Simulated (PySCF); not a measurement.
Gas-phase reaction: 2 C2H5OH ⇌ C3H8 + CO2 + 2 H2

Energies from PySCF, thermal terms from the rigid-rotor harmonic-oscillator model, ideal gas at 1 bar. 'Table' is the NASA 1993 thermochemical table (part measured, part estimated). † marks an energy on the PBE0/def2-TZVP geometry and frequencies. MP2 freezes the core. All species are closed-shell singlets. MP2 isn't extrapolated to the basis-set limit.

MP2/def2-SVP† gives ΔH°(298 K) = -81.6 kJ.

What does PBE0/def2-QZVP† give, and where does the table lie?

PBE0/def2-QZVP†: -13.7 kJ. Table: -28.3 kJ.
